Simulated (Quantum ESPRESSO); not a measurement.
**Collinear magnetic orders of CrTe2 with Quantum ESPRESSO**

Does CrTe2 prefer parallel or opposed moments?

Calculated with Quantum ESPRESSO 7.5; PBEsol with U = 3.5 eV on Cr d (ortho-atomic projectors); plane waves with GBRV 1.5 PBEsol potentials, no spin-orbit coupling.

## 1. Set-up

The structure is trigonal, space group P-3m1 (No. 164). The conventional cell has a = 3.863 Å, b = 3.863 Å, c = 6.200 Å, α = 90.00°, β = 90.00°, γ = 120.00°. Nearest to Cr lie 6 Te at 2.71 Å. Nearest to Te lie 3 Cr at 2.71 Å. Farther neighbours and most contacts between anions are not listed.

The cell comes from Materials Project 2023-11-01, a database of computed structures, and need not be the stable phase.

## 2. Start 1: ferro +

The signs are those of the starting moments on the seeded atoms, the atoms that are given a moment.

The input, pw.in:

```
&CONTROL
  calculation = 'scf'
  prefix = 'pwscf'
  outdir = './tmp'
  pseudo_dir = './pseudo'
  disk_io = 'nowf'
/
&SYSTEM
  ibrav = 0
  celldm(1) = 8
  nat = 3
  ntyp = 2
  ecutwfc = 40
  ecutrho = 280
  nbnd = 22
  occupations = 'smearing'
  smearing = 'fd'
  degauss = 0.00734986
  nspin = 2
  starting_magnetization(1) = 0.2143
  starting_magnetization(2) = 0
/
&ELECTRONS
  conv_thr = 6d-09
  electron_maxstep = 150
  mixing_beta = 0.3
/
ATOMIC_SPECIES
Cr     51.9961 cr_pbesol_v1.5.uspp.F.UPF
Te    127.6000 te_pbesol_v1.uspp.F.UPF
CELL_PARAMETERS alat
   0.9125628217029    0.0000000000000    0.0000000000000
  -0.4562814108632    0.7903025861580    0.0000000000000
   0.0000000000000    0.0000000000000    1.4644322082627
ATOMIC_POSITIONS crystal
Cr      0.0000000000    0.0000000000    0.5000000000
Te      0.3333333300    0.6666666700    0.2521245300
Te      0.6666666700    0.3333333300    0.7478754700
K_POINTS automatic
10 10 6 0 0 0
HUBBARD {ortho-atomic}
U Cr-3d 3.5000
```

On the command line:

```bash
OMP_NUM_THREADS=1 mpirun -n 4 pw.x -nk 4 -in pw.in > pw.out
```

Log:

```text
Program PWSCF v.7.5 starts

     Message from routine setup:
     using ibrav=0 with symmetry is DISCOURAGED, use correct ibrav instead

     K-points division:     npool     =       4
     Subspace diagonalization in iterative solution of the eigenvalue problem:

     G-vector sticks info
     --------------------
     sticks:   dense  smooth     PW     G-vecs:    dense   smooth      PW
     Sum        1039     583    169                42873    18485    2989

     Using Slab Decomposition

     bravais-lattice index     =            0
     lattice parameter (alat)  =       8.0000  a.u.
     unit-cell volume          =     540.7486 (a.u.)^3
     number of atoms/cell      =            3
     number of atomic types    =            2
     number of electrons       =        26.00
     number of Kohn-Sham states=           22
     kinetic-energy cutoff     =      40.0000  Ry
     charge density cutoff     =     280.0000  Ry
     scf convergence threshold =      6.0E-09
     mixing beta               =       0.3000
     number of iterations used =            8  plain     mixing
     Exchange-correlation= SLA  PW   PSX  PSC
                           (   1   4  10   8   0   0   0)
     Hubbard projectors: ortho-atomic
     Hubbard parameters of DFT+U (Dudarev formulation) in eV:
     U(Cr-3d) =  3.5000

     Internal variables: lda_plus_u =T, lda_plus_u_kind = 0

     Internal variables: orbital_resolved =F, hub_pot_fix =F, apply_U = F

     celldm(1)=   8.000000  celldm(2)=   0.000000  celldm(3)=   0.000000
     celldm(4)=   0.000000  celldm(5)=   0.000000  celldm(6)=   0.000000

     crystal axes: (cart. coord. in units of alat)
               a(1) = (   0.912563   0.000000   0.000000 )
               a(2) = (  -0.456281   0.790303   0.000000 )
               a(3) = (   0.000000   0.000000   1.464432 )

     reciprocal axes: (cart. coord. in units 2 pi/alat)
               b(1) = (  1.095815  0.632669 -0.000000 )
               b(2) = (  0.000000  1.265338  0.000000 )
               b(3) = (  0.000000 -0.000000  0.682859 )

     PseudoPot. # 1 for Cr read from file:
     cr_pbesol_v1.5.uspp.F.UPF
     Pseudo is Ultrasoft + core correction, Zval = 14.0
     Generated by new atomic code, or converted to UPF format
     Using radial grid of  857 points,  6 beta functions with:
                l(1) =   0
                l(2) =   0
                l(3) =   1
                l(4) =   1
                l(5) =   2
                l(6) =   2
     Q(r) pseudized with  8 coefficients,  rinner =    0.950   0.950   0.950
                                                       0.950   0.950

     PseudoPot. # 2 for Te read from file:
     te_pbesol_v1.uspp.F.UPF
     Pseudo is Ultrasoft + core correction, Zval =  6.0
     Generated by new atomic code, or converted to UPF format
     Using radial grid of  891 points,  5 beta functions with:
                l(1) =   0
                l(2) =   0
                l(3) =   1
                l(4) =   1
                l(5) =   2
     Q(r) pseudized with  6 coefficients,  rinner =    1.800   1.800   1.800
                                                       1.800   1.800

     atomic species   valence    mass     pseudopotential
     Cr               14.00    51.99610     Cr( 1.00)
     Te                6.00   127.60000     Te( 1.00)

     Starting magnetic structure
     atomic species   magnetization
     Cr              0.214
     Te              0.000

     12 Sym. Ops., with inversion, found

   Cartesian axes

     site n.     atom                  positions (alat units)
         1        Cr     tau(   1) = (   0.0000000   0.0000000   0.7322161  )
         2        Te     tau(   2) = (  -0.0000000   0.5268684   0.3692193  )
         3        Te     tau(   3) = (   0.4562814   0.2634342   1.0952129  )

     number of k points=    72  Fermi-Dirac smearing, width (Ry)=  0.0073
                       cart. coord. in units 2pi/alat
        k(    1) = (   0.0000000   0.0000000   0.0000000), wk =   0.0016667
        k(    2) = (   0.0000000   0.0000000   0.1138098), wk =   0.0033333
        k(    3) = (   0.0000000   0.0000000   0.2276195), wk =   0.0033333
        k(    4) = (   0.0000000   0.0000000  -0.3414293), wk =   0.0016667
        k(    5) = (   0.0000000   0.1265338   0.0000000), wk =   0.0100000
        [... 67 further k-points ...]

     Dense  grid:    42873 G-vectors     FFT dimensions: (  40,  40,  64)

     Smooth grid:    18485 G-vectors     FFT dimensions: (  30,  30,  48)

     Generating pointlists ...
     new r_m :   0.2639 (alat units)  2.1114 (a.u.) for type    1
     new r_m :   0.2639 (alat units)  2.1114 (a.u.) for type    2

     Initial potential from superposition of free atoms

     starting charge      24.9996, renormalised to      26.0000

     negative rho (up, down):  9.658E-04 6.224E-04

     STARTING HUBBARD OCCUPATIONS:

     =================== HUBBARD OCCUPATIONS ===================
     ------------------------ ATOM    1 ------------------------
     Tr[ns(  1)] (up, down, total) =   3.40000  0.00000  3.40000
     Atomic magnetic moment for atom   1 =   3.40000
     [... lines left out ...]
     Number of occupied Hubbard levels =    3.4000

     Atomic wfc used for Hubbard projectors are orthogonalized

     Starting wfcs are   18 randomized atomic wfcs +    4 random wfcs

     Self-consistent Calculation

     iteration #  1     ecut=    40.00 Ry     beta= 0.30
     Davidson diagonalization with overlap
     ethr =  1.00E-02,  avg # of iterations =  5.5

     =================== HUBBARD OCCUPATIONS ===================
     ------------------------ ATOM    1 ------------------------
     Tr[ns(  1)] (up, down, total) =   3.63358  0.45396  4.08754
     Atomic magnetic moment for atom   1 =   3.17962
     [... lines left out ...]
     Number of occupied Hubbard levels =    4.0875

     negative rho (up, down):  6.382E-04 1.031E-03

     total energy              =    -228.03124336 Ry
     estimated scf accuracy    <       0.41818511 Ry

     total magnetization       =     2.55 Bohr mag/cell
     absolute magnetization    =     3.71 Bohr mag/cell

     iteration #  2     ecut=    40.00 Ry     beta= 0.30
     Davidson diagonalization with overlap
     ethr =  1.61E-03,  avg # of iterations =  1.9

     negative rho (up, down):  3.819E-04 1.166E-03

     total energy              =    -228.08176598 Ry
     estimated scf accuracy    <       0.31792625 Ry

     total magnetization       =     2.99 Bohr mag/cell
     absolute magnetization    =     4.16 Bohr mag/cell

     iteration #  3     ecut=    40.00 Ry     beta= 0.30
     Davidson diagonalization with overlap
     ethr =  1.22E-03,  avg # of iterations =  1.1

     negative rho (up, down):  4.594E-05 1.445E-03

     total energy              =    -228.12588071 Ry
     estimated scf accuracy    <       0.03327979 Ry

     total magnetization       =     2.84 Bohr mag/cell
     absolute magnetization    =     4.00 Bohr mag/cell

     [... further iterations left out ...]

     iteration #  9     ecut=    40.00 Ry     beta= 0.30
     Davidson diagonalization with overlap
     ethr =  6.06E-08,  avg # of iterations =  1.9

     negative rho (up, down):  0.000E+00 3.794E-03

     total energy              =    -228.13742814 Ry
     estimated scf accuracy    <       0.00000208 Ry

     total magnetization       =     2.85 Bohr mag/cell
     absolute magnetization    =     4.40 Bohr mag/cell

     iteration # 10     ecut=    40.00 Ry     beta= 0.30
     Davidson diagonalization with overlap
     ethr =  8.00E-09,  avg # of iterations =  1.9

     negative rho (up, down):  0.000E+00 3.809E-03

     total energy              =    -228.13742846 Ry
     estimated scf accuracy    <       0.00000058 Ry

     total magnetization       =     2.85 Bohr mag/cell
     absolute magnetization    =     4.41 Bohr mag/cell

     iteration # 11     ecut=    40.00 Ry     beta= 0.30
     Davidson diagonalization with overlap
     ethr =  2.25E-09,  avg # of iterations =  2.0

     negative rho (up, down):  0.000E+00 3.809E-03

     total energy              =    -228.13742953 Ry
     estimated scf accuracy    <       0.00000008 Ry

     total magnetization       =     2.85 Bohr mag/cell
     absolute magnetization    =     4.41 Bohr mag/cell

     iteration # 12     ecut=    40.00 Ry     beta= 0.30
     Davidson diagonalization with overlap
     ethr =  2.94E-10,  avg # of iterations =  2.1

     negative rho (up, down):  0.000E+00 3.810E-03

     Magnetic moment per site  (integrated on atomic sphere of radius R)
     atom   1 (R=0.264)  charge= 12.5098  magn=  3.3544
     atom   2 (R=0.264)  charge=  3.1584  magn= -0.2270
     atom   3 (R=0.264)  charge=  3.1584  magn= -0.2270

     End of self-consistent calculation

     =================== HUBBARD OCCUPATIONS ===================
     ------------------------ ATOM    1 ------------------------
     Tr[ns(  1)] (up, down, total) =   4.11381  0.46260  4.57641
     Atomic magnetic moment for atom   1 =   3.65121
     [... lines left out ...]
     Number of occupied Hubbard levels =    4.5764

     Number of k-points >= 100: set verbosity='high' to print the bands.

     the Fermi energy is     7.1562 ev

!    total energy              =    -228.13742961 Ry
     estimated scf accuracy    <          5.6E-09 Ry
     smearing contrib. (-TS)   =      -0.00336058 Ry
     internal energy E=F+TS    =    -228.13406903 Ry

     The total energy is F=E-TS. E is the sum of the following terms:
     one-electron contribution =    -150.29175313 Ry
     hartree contribution      =      83.81572396 Ry
     xc contribution           =     -51.11787714 Ry
     ewald contribution        =    -110.66681504 Ry
     Hubbard energy            =       0.12665232 Ry

     total magnetization       =     2.85 Bohr mag/cell
     absolute magnetization    =     4.41 Bohr mag/cell

     convergence has been achieved in  12 iterations

=------------------------------------------------------------------------------=
   JOB DONE.
=------------------------------------------------------------------------------=
```

Run time: 33 s. Hardware: 4 MPI ranks of Arm Neoverse V2, shared host; peak memory 0.55 GiB; 2.1 min of CPU time.

Spin moment in the atom's sphere by atom:

```csv
atom,spin moment in the atom's sphere (μB)
Cr1,3.35
Te2,-0.23
Te3,-0.23
```

Read from the output:

- smearing term TS: 0.04572 eV
- magnetization: 2.852 μB
- absolute magnetization: 4.41 μB
- final state: ferromagnetic

(Part 1 of 2 ends here.)

[Logs and program files are shortened in this print: banners, set-up blocks, solver, clock and traceback lines can be left out without a mark of their own.]

[Logs are printed without paths, hosts, clocks, repeated set-up lines and the standing remarks that a program may print on its own settings, such as how far it seeks lower states.]

[Hosts, paths, dates, database ids (printed as entryN), source tags and the programs' standing remarks are cut or masked in the printed files.]

[Where a cell is said to come from a database of computed structures, the database is the Materials Project.]
